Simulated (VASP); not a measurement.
# A VASP study of Ca2AsF (revPBE): structure first, properties next, part 5 of 6

Aim: relax Ca2AsF, then compute properties on the relaxed cell. The cell is invented: it takes the structure of a Materials Project entry for Ca2NF (space group 166 there), with some of its atoms replaced by other elements, volume scaled by an estimate. It may not be a known or stable phase.

VASP 6.6.1, plane waves and PAW; the level of theory is named at each step.

So far, gap on the k-mesh (eV): step 2 (rough relaxation of the start cell) 0.866; step 3 (relaxing cell and atoms (revPBE)) 0.925; step 4 (second relaxation) 0.925; step 7 (total and projected DOS (revPBE)) 0.925. The relaxed cell has a = 4.223, c = 18.517 Å (conventional setting).

## 8. Vibrations at Γ (revPBE) (continued)

Level of this step: revPBE; plane waves and PAW (As, Ca_sv, F); invented cell (VASP).

From OUTCAR (step 8):

```text
   NELECT =      32.0000    total number of electrons

  Total        0.0030073      0.0030073     -0.0249710      0.0000000      0.0000000      0.0000000
  in kB        0.0505516      0.0505516     -0.4197576      0.0000000      0.0000000      0.0000000
  external PRESSURE =      -0.1062181 kB  Pullay stress =       0.0000000 kB

 POSITION                                       TOTAL-FORCE (eV/Angst)
 -----------------------------------------------------------------------------------
      0.00000      0.00000      0.00000         0.000000     -0.000000      0.000000
      0.00000      0.00000      4.64877         0.000000     -0.000000     -0.009099
      0.00000      0.00000     13.86781         0.000000     -0.000000      0.009099
      0.00000      0.00000      9.25829         0.000000      0.000000     -0.000000
 -----------------------------------------------------------------------------------
    total drift:                                0.000000      0.000000     -0.000000

 Eigenvectors and eigenvalues of the dynamical matrix
 ----------------------------------------------------

   1 f  =    6.961497 THz    43.740378 2PiTHz  232.210555 cm-1    28.790427 meV
             X         Y         Z           dx          dy          dz
      0.000000  0.000000  0.000000    -0.000000    0.000000   -0.000000
      0.000000  0.000000  4.648770    -0.000000   -0.000000    0.707107
      0.000000  0.000000 13.867812    -0.000000    0.000000   -0.707107
      0.000000  0.000000  9.258291    -0.000000    0.000000    0.000000

   2 f  =    6.164780 THz    38.734452 2PiTHz  205.634910 cm-1    25.495468 meV
             X         Y         Z           dx          dy          dz
      0.000000  0.000000  0.000000     0.000000    0.000000   -0.739401
      0.000000  0.000000  4.648770     0.000000    0.000000    0.345227
      0.000000  0.000000 13.867812     0.000000   -0.000000    0.345227
      0.000000  0.000000  9.258291     0.000000    0.000000    0.463597

   3 f  =    5.799439 THz    36.438949 2PiTHz  193.448457 cm-1    23.984541 meV
             X         Y         Z           dx          dy          dz
      0.000000  0.000000  0.000000    -0.748096    0.000000   -0.000000
      0.000000  0.000000  4.648770     0.453036   -0.000000    0.000000
      0.000000  0.000000 13.867812     0.453036   -0.000000   -0.000000
      0.000000  0.000000  9.258291     0.172828   -0.000000    0.000000

   4 f  =    5.799438 THz    36.438942 2PiTHz  193.448421 cm-1    23.984537 meV
             X         Y         Z           dx          dy          dz
      0.000000  0.000000  0.000000    -0.000000   -0.748096   -0.000000
      0.000000  0.000000  4.648770     0.000000    0.453036   -0.000000
      0.000000  0.000000 13.867812     0.000000    0.453036    0.000000
      0.000000  0.000000  9.258291     0.000000    0.172828    0.000000

   5 f  =    4.381353 THz    27.528851 2PiTHz  146.146195 cm-1    18.119811 meV
             X         Y         Z           dx          dy          dz
      0.000000  0.000000  0.000000     0.000000    0.000000    0.000000
      0.000000  0.000000  4.648770     0.707107   -0.000000   -0.000000
      0.000000  0.000000 13.867812    -0.707107    0.000000    0.000000
      0.000000  0.000000  9.258291    -0.000000    0.000000    0.000000

   6 f  =    4.381352 THz    27.528846 2PiTHz  146.146168 cm-1    18.119807 meV
             X         Y         Z           dx          dy          dz
      0.000000  0.000000  0.000000    -0.000000   -0.000000    0.000000
      0.000000  0.000000  4.648770    -0.000000   -0.707107   -0.000000
      0.000000  0.000000 13.867812     0.000000    0.707107    0.000000
      0.000000  0.000000  9.258291    -0.000000    0.000000    0.000000

   7 f  =    3.420032 THz    21.488695 2PiTHz  114.079990 cm-1    14.144110 meV
             X         Y         Z           dx          dy          dz
      0.000000  0.000000  0.000000    -0.000000   -0.000000    0.149444
      0.000000  0.000000  4.648770    -0.000000   -0.000000   -0.390596
      0.000000  0.000000 13.867812    -0.000000    0.000000   -0.390596
      0.000000  0.000000  9.258291    -0.000000   -0.000000    0.820083

   8 f  =    0.015298 THz     0.096119 2PiTHz    0.510281 cm-1     0.063267 meV
             X         Y         Z           dx          dy          dz
      0.000000  0.000000  0.000000    -0.657328    0.000048    0.000000
      0.000000  0.000000  4.648770    -0.480668    0.000035   -0.000000
      0.000000  0.000000 13.867812    -0.480668    0.000035    0.000000
      0.000000  0.000000  9.258291    -0.325327    0.000024    0.000000

   9 f  =    0.015298 THz     0.096119 2PiTHz    0.510281 cm-1     0.063267 meV
             X         Y         Z           dx          dy          dz
      0.000000  0.000000  0.000000    -0.000048   -0.657328    0.000000
      0.000000  0.000000  4.648770    -0.000035   -0.480668    0.000000
      0.000000  0.000000 13.867812    -0.000035   -0.480668   -0.000000
      0.000000  0.000000  9.258291    -0.000024   -0.325327    0.000000

  10 f/i=    0.020457 THz     0.128537 2PiTHz    0.682382 cm-1     0.084604 meV
             X         Y         Z           dx          dy          dz
      0.000000  0.000000  0.000000     0.000000    0.000000    0.656469
      0.000000  0.000000  4.648770     0.000000    0.000000    0.477759
      0.000000  0.000000 13.867812     0.000000   -0.000000    0.477759
      0.000000  0.000000  9.258291     0.000000    0.000000    0.335472

  11 f/i=    3.161089 THz    19.861707 2PiTHz  105.442576 cm-1    13.073207 meV
             X         Y         Z           dx          dy          dz
      0.000000  0.000000  0.000000     0.000000    0.090950    0.000000
      0.000000  0.000000  4.648770     0.000000    0.252423    0.000000
      0.000000  0.000000 13.867812     0.000000    0.252423    0.000000
      0.000000  0.000000  9.258291    -0.000000   -0.929674    0.000000

  12 f/i=    3.161089 THz    19.861711 2PiTHz  105.442595 cm-1    13.073210 meV
             X         Y         Z           dx          dy          dz
      0.000000  0.000000  0.000000    -0.090950    0.000000   -0.000000
      0.000000  0.000000  4.648770    -0.252423    0.000000    0.000000
      0.000000  0.000000 13.867812    -0.252423    0.000000   -0.000000
      0.000000  0.000000  9.258291     0.929674   -0.000000    0.000000

 ELASTIC MODULI CONTR FROM IONIC RELAXATION (kBar)
 Direction    XX          YY          ZZ          XY          YZ          ZX
 --------------------------------------------------------------------------------
 XX        -274.2945    155.4268   -121.5366     -0.0000   -243.6851     -0.0000
 YY         155.4268   -274.2942   -121.5366     -0.0000    243.6851     -0.0000
 ZZ        -121.5366   -121.5366   -248.5311     -0.0000      0.0000     -0.0000
 XY          -0.0000     -0.0000     -0.0000   -214.8606     -0.0000   -232.7982
 YZ        -243.6851    243.6851      0.0000     -0.0000   -276.3766     -0.0000
 ZX          -0.0000     -0.0000     -0.0000   -232.7982     -0.0000   -252.2335
 --------------------------------------------------------------------------------

[... 8 parts as in an earlier step ...]

[... 3 further parts left out ...]
```

Energies printed during the response cycles are not total energies of the cell.

Numbers from this step:

| Item | Value |
| --- | --- |
| bands | 22 |
| irreducible k-points | 32 |
| pressure of the cell | -0.01062 GPa |
| largest force of the cell | 0.009099 eV/Å |
| Fermi energy | 2.972 eV |
| gap on the k-mesh | 0.9248 eV |
| least direct gap on the k-mesh | 0.9248 eV |

Transverse limit, no LO-TO splitting. The modes at Γ (shares of kinetic energy by element, %) (negative means imaginary):

| mode | frequency (cm⁻¹) | symmetry | As % | Ca % | F % |
| --- | --- | --- | --- | --- | --- |
| 1 | -105.4 | Eu | 1 | 13 | 86 |
| 2 | -105.4 | Eu | 1 | 13 | 86 |
| 3 | -0.7 | acoustic | 43 | 46 | 11 |
| 4 | 0.5 | acoustic | 43 | 46 | 11 |
| 5 | 0.5 | acoustic | 43 | 46 | 11 |
| 6 | 114.1 | A2u | 2 | 31 | 67 |
| 7 | 146.1 | Eg | 0 | 100 | 0 |
| 8 | 146.1 | Eg | 0 | 100 | 0 |
| 9 | 193.4 | Eu | 56 | 41 | 3 |
| 10 | 193.4 | Eu | 56 | 41 | 3 |
| 11 | 205.6 | A2u | 55 | 24 | 21 |
| 12 | 232.2 | A1g | 0 | 100 | 0 |

Displacements in mode 1 (-105.4 cm⁻¹), the largest set to 1:
```
As1 -0.05  0.00  0.00
Ca2 -0.19  0.00  0.00
Ca3 -0.19  0.00  0.00
F4   1.00  0.00  0.00
```

Displacements in mode 10 (193.4 cm⁻¹), the largest set to 1:
```
As1 -1.00  0.00  0.00
Ca2  0.83  0.00  0.00
Ca3  0.83  0.00  0.00
F4   0.46  0.00  0.00
```

The three acoustic modes lie within 0.7 cm⁻¹ of zero, but 2 optical modes are imaginary, so the cell is a saddle point and not a minimum. By the characters of their eigenvectors the optical modes sort into (cm⁻¹) Raman active: Eg 146, A1g 232; infrared active: Eu 105i, A2u 114, Eu 193, A2u 206. With a centre of inversion no mode is active in both.

## 9. Core levels (revPBE)

Core levels shift with the potential at each site, so they tell like atoms on unlike sites apart.

INCAR reads:

```
SYSTEM = Ca2AsF
PREC = Accurate
ENCUT = 520
EDIFF = 1E-06
NELM = 100
ISMEAR = 0
SIGMA = 0.05
LREAL = .FALSE.
ALGO = Normal
GGA = RE
NBANDS = 22
LORBIT = 11
LWAVE = .FALSE.
LCHARG = .FALSE.
KPAR = 2
ICORELEVEL = 1
```

POSCAR reads:

```
Ca2AsF
1.0
    2.1113442340      1.2189849389      6.1721939829
   -2.1113442340      1.2189849389      6.1721939829
    0.0000000000     -2.4379698778      6.1721939829
As Ca F
1 2 1
Direct
    0.0000000000      0.0000000000      0.0000000000
    0.2510598240      0.2510598240      0.2510598240
    0.7489401760      0.7489401760      0.7489401760
    0.5000000000      0.5000000000      0.5000000000
```

KPOINTS reads:

```
Automatic mesh
0
Gamma
6 6 6
0 0 0
```

PAW data sets: As, Ca_sv and F (PBE family, release 64).

On the command line:

```bash
> mpirun -np 2 vasp_std
```

The program printed:

```text
[... set-up lines as in an earlier step ...]
 entering main loop
       N       E                     dE             d eps       ncg     rms          rms(c)
[... 15 cycles as in an earlier step ...]
   1 F= -.17276993E+02 E0= -.17276993E+02  d E =-.472170E-18
```

Wall time 72 s (2 MPI ranks of Intel Xeon 6975P-C (Granite Rapids), shared host); peak memory 0.75 GiB; 2.4 min of CPU time.

Parts of OUTCAR (step 9):

```text
   NELECT =      32.0000    total number of electrons

 the core state eigenenergies are
   1-  1s -11707.5877  2s  -1476.2044  2p  -1293.0269  3s   -180.1677  3p   -123.5459
       3d    -30.5740
   2-  1s  -3940.0732  2s   -405.0537  2p   -325.4277
   3-  1s  -3940.0732  2s   -405.0537  2p   -325.4277
   4-  1s   -652.5789

 E-fermi :   2.9738

[... 19 parts as in an earlier step ...]

[... 2 further parts left out ...]
```

These are scalar-relativistic Kohn-Sham levels of the ground state, with no core hole, so they are not binding energies.

Numbers from this step:

* SCF cycles: 15
* Fermi energy: 2.974 eV
* pressure: -0.007923 GPa
* gap on the k-mesh: 0.9247 eV
* least direct gap on the k-mesh: 0.9247 eV

Kohn-Sham core levels. Core levels, by row:

| atom | shell | level below the valence-band top (eV) |
| --- | --- | --- |
| As1 | 1s | 11710 |
| As1 | 2s | 1479 |
| As1 | 2p | 1296 |
| As1 | 3s | 182.8 |
| As1 | 3p | 126.2 |
| As1 | 3d | 33.26 |
| Ca2 | 1s | 3943 |
| Ca2 | 2s | 407.7 |
| Ca2 | 2p | 328.1 |
| Ca3 | 1s | 3943 |
| Ca3 | 2s | 407.7 |
| Ca3 | 2p | 328.1 |
| F4 | 1s | 655.3 |

Atoms of one element give levels within 0.1 eV of each other.

(Part 5 of 6 ends here.)

[Lines on the potential files, build, host, timing and source positions are cut from VASP's logs without a mark.]

[Logs are printed without paths, hosts, clocks, repeated set-up lines and the standing remarks that a program may print on its own settings, such as how far it seeks lower states.]

[Hosts, paths, dates, database ids (printed as entryN), source tags and the programs' standing remarks are cut or masked in the printed files.]

[A measured line is paired with the nearest computed mode of its activity, which favours agreement.]

[In band tables of VASP the shares of atoms and orbitals are scaled to a sum of 1 inside the atoms' spheres.]
